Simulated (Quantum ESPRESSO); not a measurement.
# Dipole at the next field: Hf2NO2 MXene, 1 layer

**Set-up.** Quantum ESPRESSO 7.5, RPBE, GBRV ultrasoft, PBE files; sawtooth field along the normal with dipole correction, ions clamped, threshold 1e-9 Ry; cell area 9.033 Å².

```
field (V/Å)  dipole (e Å a cell)
          0             −0.00002
        0.1              0.02804
        0.2              0.05600
```

To predict: What is the dipole at 0.4 V/Å, and what electrostatic thickness 4πα/A follows from the rows?

**Worked estimate.** The slope is (0.05600 − (−0.00002))/0.2 = 0.2801 e Å²/V, so 4πα/A = 180.95 × 0.2801/9.033 = 5.61 Å. Linear response gives p = −0.00002 + 0.2801 × (0.4) = 0.11202 e Å; a parabola through the three rows gives 0.11162.

**The withheld run.** p = 0.11205 e Å. The line misses by 0.0 % of the induced dipole and the parabola by 0.4 %. The response is linear over this range.

**Limits.** Electrons alone respond; local and semilocal functionals tend to overscreen.

Measured cost of this study's runs, whether or not they are used above (Quantum ESPRESSO's pw.x, SCF, RPBE, Hf2NO2, 5 atoms, k-mesh 12×12×1, cutoff 40 Ry): 4 runs, 47 to 61 s each, on 4 MPI ranks of Arm Neoverse V2, shared host.

[Logs are printed without paths, hosts, clocks, repeated set-up lines and the standing remarks that a program may print on its own settings, such as how far it seeks lower states.]
